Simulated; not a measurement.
# Pt(111) / 1 layer Au(111) / Pt(111): resistance against film thickness, part 2 of 3

Wanted: interface resistance and thickness dependence for Pt(111) / 1 layer Au(111) / Pt(111).

unnamed code; plane-wave DFT, PBE, PAW files; ballistic transport by layer matching (Landauer), zero bias; PAW set soft_1.

So far. Step 2 (With 1 layer): The lead's potential steps by 1.6 meV from period to period, small in itself. The program estimates the junction's conductance to 3 % from the k-mesh, 2 % from the leads' distance from neutral and 0.9 % from their steps.

## (3) With 3 layers, k-mesh 15×15×1, film layers 3

The stack now holds 3 film layers; the k-mesh follows the cell, and the energies span -0.27 to 0.27 eV.

System of this step: Pt(111) / 3 layers Au(111) / Pt(111). The cell holds 12 atoms: 9 Pt and 3 Au. Its edges and angles: a = 2.773 Å, b = 2.773 Å, c = 28.017 Å, α = 90.0°, β = 90.0°, γ = 120.0°. It derives from Pt and Au. Regions: lead, 9 atoms (9 Pt); films, 3 atoms (3 Au). The structure is stacked along c, and the current runs across the ab planes.

input.yaml reads:

```yaml
crystal:
  lattice:
    - [2.7731313745, 0.0, 0.0]
    - [-1.3865656872, 2.4016022183, 0.0]
    - [0.0, 0.0, 28.0168267592]
  atoms:
    - { symbol: Pt, position: [0.0, 0.0, 0.0404087926] }
    - { symbol: Pt, position: [0.3333333333, 0.6666666667, 0.1212263779] }
    - { symbol: Pt, position: [0.6666666667, 0.3333333333, 0.2020439632] }
    - { symbol: Pt, position: [0.0, 0.0, 0.2828615485] }
    - { symbol: Au, position: [0.3333333333, 0.6666666667, 0.3687106299] }
    - { symbol: Au, position: [0.6666666667, 0.3333333333, 0.4595912074] }
    - { symbol: Au, position: [0.0, 0.0, 0.5504717849] }
    - { symbol: Pt, position: [0.3333333333, 0.6666666667, 0.6363208663] }
    - { symbol: Pt, position: [0.6666666667, 0.3333333333, 0.7171384515] }
    - { symbol: Pt, position: [0.0, 0.0, 0.7979560368] }
    - { symbol: Pt, position: [0.3333333333, 0.6666666667, 0.8787736221] }
    - { symbol: Pt, position: [0.6666666667, 0.3333333333, 0.9595912074] }
kpoints:
  mp_grid: { grid: [15, 15, 1] }
hamiltonian:
  xc: pbe
  pseudopotentials: { kind: paw, paw: { folder: soft_1 } }
scf:
  occupations: { method: fermi_dirac, width: 0.1 }
output:
  transmission:
    leads: [[0, 1]]
    kmesh: [30, 30]
    e_range: [-0.27, 0.27]
    de: 0.036
  write_potential: true
  write_density: true
  volumetric_format: npy
```

On the command line:

```console
dft run input.yaml --threads 4 --pin off --max-ram 8192MiB --backend cpu --events-out ev --progress --plain --runs-dir out
```

Numbers of over 12 decimals in the logs are rounded to 6 here.

Log:

```text
[...]
Crystal: 12 atoms, lattice volume = 186.591 Å³
Basis set: ecut = 420 eV, 3681 PW (Γ)
Bands: 132, of which v1, the nominal top of the filled ones, is band 110 counted from 1 (109 counted from 0)
Symmetry: 12 space group operations
[...]
k-points: 27 of 225
[...]
--- Transmission ---
  basis      : 61 plane waves across, 47 finite elements along
  points     : 91, standing for a mesh of 30 x 30
[...]
filled         : 15.7 meV over the level at which it is neutral
    channels       : 1.652222e0 a spin
[...]
slowest decay  : 0.0337 /Å at (0.3667, 0.2667)
  junction   : crystal 0 to crystal 0, -0.70 to 25.05 Å
    transmission   : 5.529046e-1 a spin
[...]
resistance     : 1.0699e-3 Ω µm² beyond half of each lead's own
[key lines of the parts left out:]
SCF converged after 14 iterations
Free energy (F): -152175.813289 eV
Fermi energy:    22.630588 eV
```

The job ended after 75 s (4 threads of Intel Xeon Platinum 8488C (Sapphire Rapids), shared host; peak memory 1.1 GiB).

This step gave:

| Item | Value |
| --- | --- |
| free energy | -152175.8133 eV |
| energy at zero smearing | -152175.5609 eV |
| Fermi energy | 22.63 eV |
| step of the lead's potential | 1.5 meV |
| ballistic conductance of the lead | 2.01e15 S/m² |
| estimated errors of the lead's conductance | 0, 2.9, 2.4 % (band edges, k-mesh, distance from neutral) |
| lead conductance per cell | 1.724 G₀ |
| conductance of the junction | 6.38e14 S/m² |
| junction conductance per cell | 0.5480 G₀ |
| estimated errors of the junction's conductance | 0.4, 0.9, 3.1, 27.8, 0.6 % (energy step, band edges, k-mesh, leads' steps, distance from neutral) |
| area resistance that the stack adds (contact term taken off, spin by spin) | 1.070 fΩ m² |

Per spin. Transmission, zone mean against energy, zero at the Fermi level:

```
energy (eV)  transmission, zone mean
     -0.270                    0.567
     -0.234                    0.570
     -0.198                    0.565
     -0.162                    0.573
     -0.126                    0.567
     -0.090                    0.558
     -0.054                    0.552
     -0.018                    0.555
      0.018                    0.553
      0.054                    0.519
      0.090                    0.521
      0.126                    0.536
      0.162                    0.541
      0.198                    0.558
      0.234                    0.527
      0.270                    0.533
```

The conductance of the junction is 6.4e14 S/m², 31 % under the 9.3e14 S/m² of the last finished run.

## (4) With 5 layers, k-mesh 15×15×1, film layers 5

The stack now holds 5 film layers; the k-mesh follows the cell, and the energies span -0.27 to 0.27 eV.

System of this step: Pt(111) / 5 layers Au(111) / Pt(111). The cell holds 15 atoms: 10 Pt and 5 Au. Its edges and angles: a = 2.773 Å, b = 2.773 Å, c = 35.373 Å, α = 90.0°, β = 90.0°, γ = 120.0°. It derives from Pt and Au. Regions: lead, 10 atoms (10 Pt); films, 5 atoms (5 Au). The structure is stacked along c, and the current runs across the ab planes.

input.yaml, the sections that differ from step 3:

```yaml
crystal:
  lattice:
    - [2.7731313745, 0.0, 0.0]
    - [-1.3865656872, 2.4016022183, 0.0]
    - [0.0, 0.0, 35.3734498368]
  atoms:
    - { symbol: Pt, position: [0.0, 0.0, 0.0320049684] }
    - { symbol: Pt, position: [0.3333333333, 0.6666666667, 0.0960149051] }
    - { symbol: Pt, position: [0.6666666667, 0.3333333333, 0.1600248418] }
    - { symbol: Pt, position: [0.0, 0.0, 0.2240347785] }
    - { symbol: Au, position: [0.3333333333, 0.6666666667, 0.2920298102] }
    - { symbol: Au, position: [0.6666666667, 0.3333333333, 0.3640099367] }
    - { symbol: Au, position: [0.0, 0.0, 0.4359900633] }
    - { symbol: Au, position: [0.3333333333, 0.6666666667, 0.5079701898] }
    - { symbol: Au, position: [0.6666666667, 0.3333333333, 0.5799503164] }
    - { symbol: Pt, position: [0.0, 0.0, 0.647945348] }
    - { symbol: Pt, position: [0.3333333333, 0.6666666667, 0.7119552847] }
    - { symbol: Pt, position: [0.6666666667, 0.3333333333, 0.7759652215] }
    - { symbol: Pt, position: [0.0, 0.0, 0.8399751582] }
    - { symbol: Pt, position: [0.3333333333, 0.6666666667, 0.9039850949] }
    - { symbol: Pt, position: [0.6666666667, 0.3333333333, 0.9679950316] }
# kpoints, hamiltonian, scf, output: as in step 3
```

Log:

```text
[...]
Crystal: 15 atoms, lattice volume = 235.586 Å³
Basis set: ecut = 420 eV, 4631 PW (Γ)
Bands: 165, of which v1, the nominal top of the filled ones, is band 138 counted from 1 (137 counted from 0)
Symmetry: 12 space group operations
[...]
k-points: 27 of 225
[...]
--- Transmission ---
  basis      : 61 plane waves across, 58 finite elements along
  points     : 91, standing for a mesh of 30 x 30
[...]
filled         : 18.0 meV over the level at which it is neutral
    channels       : 1.652222e0 a spin
[...]
slowest decay  : 0.0407 /Å at (0.3667, 0.2667)
  junction   : crystal 0 to crystal 0, -1.57 to 31.54 Å
    transmission   : 5.035825e-1 a spin
[...]
resistance     : 1.1717e-3 Ω µm² beyond half of each lead's own
[key lines of the parts left out:]
SCF converged after 15 iterations
Free energy (F): -191002.801289 eV
Fermi energy:    22.401775 eV
```

Wall time 1.7 min (4 threads); peak memory 1.4 GiB; 5 min of CPU time.

This step gave:

```yaml
free_energy: -191002.8013 eV
energy_at_zero_smearing: -191002.5115 eV
fermi_energy: 22.40 eV
step_of_the_lead_s_potential: 1.2 meV
ballistic_conductance_of_the_lead: 2.00e15 S/m²
estimated_errors_of_the_lead_s_conductance: 0, 2.9, 2.8 % (band edges, k-mesh, distance from neutral)
lead_conductance_per_cell: 1.717 G₀
conductance_of_the_junction: 5.98e14 S/m²
junction_conductance_per_cell: 0.5140 G₀
estimated_errors_of_the_junction_s_conductance: 0.1, 0.5, 3.6, 0.5, 1.6 % (energy step, band edges, k-mesh, leads' steps, distance from neutral)
area_resistance_that_the_stack_adds_contact_term_taken_off_spin_by_spin: 1.172 fΩ m²
```

Per spin. Transmission, zone mean against energy, zero at the Fermi level:

```
energy (eV)  transmission, zone mean
     -0.270                    0.558
     -0.234                    0.564
     -0.198                    0.558
     -0.162                    0.568
     -0.126                    0.570
     -0.090                    0.565
     -0.054                    0.545
     -0.018                    0.513
      0.018                    0.504
      0.054                    0.487
      0.090                    0.489
      0.126                    0.510
      0.162                    0.544
      0.198                    0.550
      0.234                    0.548
      0.270                    0.552
```

The conductance of the junction is 6.0e14 S/m², 6.2 % under the 6.4e14 S/m² of the last finished run, no more than the error estimates, leads' steps apart, of 3.1 and 3.6 % together.

## (5) With 7 layers, k-mesh 15×15×1, film layers 7

The stack now holds 7 film layers; the k-mesh follows the cell, and the energies span -0.27 to 0.27 eV.

System of this step: Pt(111) / 7 layers Au(111) / Pt(111). The cell holds 15 atoms: 8 Pt and 7 Au. Cell: a = 2.773 Å, b = 2.773 Å, c = 35.937 Å, α = 90.0°, β = 90.0°, γ = 120.0°. It derives from Pt and Au. Regions: lead, 8 atoms (8 Pt); films, 7 atoms (7 Au). The structure is stacked along c, and the current runs across the ab planes.

input.yaml, the sections that differ from step 4:

```yaml
crystal:
  lattice:
    - [2.7731313745, 0.0, 0.0]
    - [-1.3865656872, 2.4016022183, 0.0]
    - [0.0, 0.0, 35.9373160573]
  atoms:
    - { symbol: Pt, position: [0.0, 0.0, 0.0315028017] }
    - { symbol: Pt, position: [0.3333333333, 0.6666666667, 0.0945084052] }
    - { symbol: Pt, position: [0.6666666667, 0.3333333333, 0.1575140087] }
    - { symbol: Pt, position: [0.0, 0.0, 0.2205196122] }
    - { symbol: Au, position: [0.3333333333, 0.6666666667, 0.2874477834] }
    - { symbol: Au, position: [0.6666666667, 0.3333333333, 0.3582985222] }
    - { symbol: Au, position: [0.0, 0.0, 0.4291492611] }
    - { symbol: Au, position: [0.3333333333, 0.6666666667, 0.5] }
    - { symbol: Au, position: [0.6666666667, 0.3333333333, 0.5708507389] }
    - { symbol: Au, position: [0.0, 0.0, 0.6417014778] }
    - { symbol: Au, position: [0.3333333333, 0.6666666667, 0.7125522166] }
    - { symbol: Pt, position: [0.6666666667, 0.3333333333, 0.7794803878] }
    - { symbol: Pt, position: [0.0, 0.0, 0.8424859913] }
    - { symbol: Pt, position: [0.3333333333, 0.6666666667, 0.9054915948] }
    - { symbol: Pt, position: [0.6666666667, 0.3333333333, 0.9684971983] }
# kpoints, hamiltonian, scf, output: as in step 4
```

Log:

```text
[...]
Crystal: 15 atoms, lattice volume = 239.341 Å³
Basis set: ecut = 420 eV, 4729 PW (Γ)
Bands: 167, of which v1, the nominal top of the filled ones, is band 139 counted from 1 (138 counted from 0)
Symmetry: 12 space group operations
[...]
k-points: 27 of 225
[...]
--- Transmission ---
  basis      : 61 plane waves across, 57 finite elements along
  points     : 91, standing for a mesh of 30 x 30
[...]
filled         : 18.2 meV over the level at which it is neutral
    channels       : 1.652222e0 a spin
[...]
slowest decay  : 0.0407 /Å at (0.3667, 0.2667)
  junction   : crystal 0 to crystal 0, 0.70 to 34.37 Å
    transmission   : 5.115304e-1 a spin
[...]
resistance     : 1.1357e-3 Ω µm² beyond half of each lead's own
[key lines of the parts left out:]
SCF converged after 15 iterations
Free energy (F): -192255.637100 eV
Fermi energy:    22.031175 eV
```

Wall time 1.9 min (4 threads); peak memory 1.5 GiB; 5.4 min of CPU time.

Numbers from this step:

```yaml
free_energy: -192255.6371 eV
energy_at_zero_smearing: -192255.3914 eV
fermi_energy: 22.03 eV
step_of_the_lead_s_potential: 1.6 meV
conductance_of_the_junction: 6.11e14 S/m²
junction_conductance_per_cell: 0.5253 G₀
estimated_errors_of_the_junction_s_conductance: 0.3, 0.6, 4.4, 0.9, 1.5 % (energy step, band edges, k-mesh, leads' steps, distance from neutral)
area_resistance_that_the_stack_adds_contact_term_taken_off_spin_by_spin: 1.136 fΩ m²
```

Per spin. Transmission, zone mean against energy, zero at the Fermi level:

```
energy (eV)  transmission, zone mean
     -0.270                    0.551
     -0.234                    0.548
     -0.198                    0.551
     -0.162                    0.571
     -0.126                    0.569
     -0.090                    0.569
     -0.054                    0.540
     -0.018                    0.542
      0.018                    0.512
      0.054                    0.490
      0.090                    0.501
      0.126                    0.510
      0.162                    0.536
      0.198                    0.539
      0.234                    0.553
      0.270                    0.525
```

The conductance of the junction is 6.1e14 S/m², 2.2 % over the 6.0e14 S/m² of the last finished run, within the error estimates, leads' steps apart, of 3.6 and 4.4 %.

## (6) With 9 layers, k-mesh 15×15×1, film layers 9

The stack now holds 9 film layers; the k-mesh follows the cell, and the energies span -0.27 to 0.27 eV.

System of this step: Pt(111) / 9 layers Au(111) / Pt(111). The cell holds 18 atoms: 9 Pt and 9 Au. Its edges and angles: a = 2.773 Å, b = 2.773 Å, c = 43.294 Å, α = 90.0°, β = 90.0°, γ = 120.0°. It derives from Pt and Au. Regions: lead, 9 atoms (9 Pt); films, 9 atoms (9 Au). The structure is stacked along c, and the current runs across the ab planes.

input.yaml, the sections that differ from step 5:

```yaml
crystal:
  lattice:
    - [2.7731313745, 0.0, 0.0]
    - [-1.3865656872, 2.4016022183, 0.0]
    - [0.0, 0.0, 43.2939391349]
  atoms:
    - { symbol: Pt, position: [0.0, 0.0, 0.0261497606] }
    - { symbol: Pt, position: [0.3333333333, 0.6666666667, 0.0784492817] }
    - { symbol: Pt, position: [0.6666666667, 0.3333333333, 0.1307488029] }
    - { symbol: Pt, position: [0.0, 0.0, 0.183048324] }
    - { symbol: Au, position: [0.3333333333, 0.6666666667, 0.2386038796] }
    - { symbol: Au, position: [0.6666666667, 0.3333333333, 0.2974154696] }
    - { symbol: Au, position: [0.0, 0.0, 0.3562270595] }
    - { symbol: Au, position: [0.3333333333, 0.6666666667, 0.4150386495] }
    - { symbol: Au, position: [0.6666666667, 0.3333333333, 0.4738502394] }
    - { symbol: Au, position: [0.0, 0.0, 0.5326618294] }
    - { symbol: Au, position: [0.3333333333, 0.6666666667, 0.5914734193] }
    - { symbol: Au, position: [0.6666666667, 0.3333333333, 0.6502850093] }
    - { symbol: Au, position: [0.0, 0.0, 0.7090965992] }
    - { symbol: Pt, position: [0.3333333333, 0.6666666667, 0.7646521548] }
    - { symbol: Pt, position: [0.6666666667, 0.3333333333, 0.816951676] }
    - { symbol: Pt, position: [0.0, 0.0, 0.8692511971] }
    - { symbol: Pt, position: [0.3333333333, 0.6666666667, 0.9215507183] }
    - { symbol: Pt, position: [0.6666666667, 0.3333333333, 0.9738502394] }
# kpoints, hamiltonian, scf, output: as in step 5
```

Log:

```text
[...]
Crystal: 18 atoms, lattice volume = 288.336 Å³
Basis set: ecut = 420 eV, 5677 PW (Γ)
Bands: 200, of which v1, the nominal top of the filled ones, is band 167 counted from 1 (166 counted from 0)
Symmetry: 12 space group operations
[...]
k-points: 27 of 225
[...]
--- Transmission ---
  basis      : 61 plane waves across, 68 finite elements along
  points     : 91, standing for a mesh of 30 x 30
[...]
filled         : 16.3 meV over the level at which it is neutral
    channels       : 1.652222e0 a spin
[...]
slowest decay  : 0.0359 /Å at (0.3667, 0.2667)
  junction   : crystal 0 to crystal 0, -0.70 to 40.33 Å
    transmission   : 5.415768e-1 a spin
[...]
resistance     : 1.1187e-3 Ω µm² beyond half of each lead's own
[key lines of the parts left out:]
SCF converged after 15 iterations
Free energy (F): -231082.630812 eV
Fermi energy:    21.941497 eV
```

Run time: 2.2 min. Hardware: 4 threads; peak memory 1.9 GiB; 6.6 min of CPU time.

This step gave:

```
free energy                                                                : -231082.6308 eV
energy at zero smearing                                                    : -231082.3477 eV
Fermi energy                                                               : 21.94 eV
step of the lead's potential                                               : 1.5 meV
estimated errors of the lead's conductance                                 : 0, 2.9, 2.5 % (band edges, k-mesh, distance from neutral)
lead conductance per cell                                                  : 1.722 G₀
conductance of the junction                                                : 6.18e14 S/m²
junction conductance per cell                                              : 0.5313 G₀
estimated errors of the junction's conductance                             : 1, 0.8, 5.5, 0.8, 0.1 % (energy step, band edges, k-mesh, leads' steps, distance from neutral)
area resistance that the stack adds (contact term taken off, spin by spin) : 1.119 fΩ m²
```

Per spin. Transmission, zone mean against energy, zero at the Fermi level:

```
energy (eV)  transmission, zone mean
     -0.270                    0.553
     -0.234                    0.565
     -0.198                    0.564
     -0.162                    0.552
     -0.126                    0.558
     -0.090                    0.546
     -0.054                    0.524
     -0.018                    0.523
      0.018                    0.542
      0.054                    0.537
      0.090                    0.514
      0.126                    0.494
      0.162                    0.522
      0.198                    0.528
      0.234                    0.513
      0.270                    0.518
```

The conductance of the junction is 6.2e14 S/m², 1.1 % over the 6.1e14 S/m² of the last finished run, within the error estimates, leads' steps apart, of 4.4 and 5.5 %.

## (7) The ladder

Times are for 4 threads of Intel Xeon Platinum 8488C (Sapphire Rapids), shared host. The series side by side:

```
no.  film layers  area resistance that the stack adds (contact term taken off, spin by spin) (fΩ m²)  conductance of the junction (S/m²)     time  memory (GiB)
  1            1                                                                              0.5799                             9.25e14     90 s          0.91
  2            3                                                                               1.070                             6.38e14     75 s           1.1
  3            5                                                                               1.172                             5.98e14  1.7 min           1.4
  4            7                                                                               1.136                             6.11e14  1.9 min           1.5
  5            9                                                                               1.119                             6.18e14  2.2 min           1.9
```

(Part 2 of 3 ends here.)

[Logs are printed without paths, hosts, clocks, repeated set-up lines and the standing remarks that a program may print on its own settings, such as how far it seeks lower states.]

[Hosts, paths, dates, database ids (printed as entryN), source tags and the programs' standing remarks are cut or masked in the printed files.]
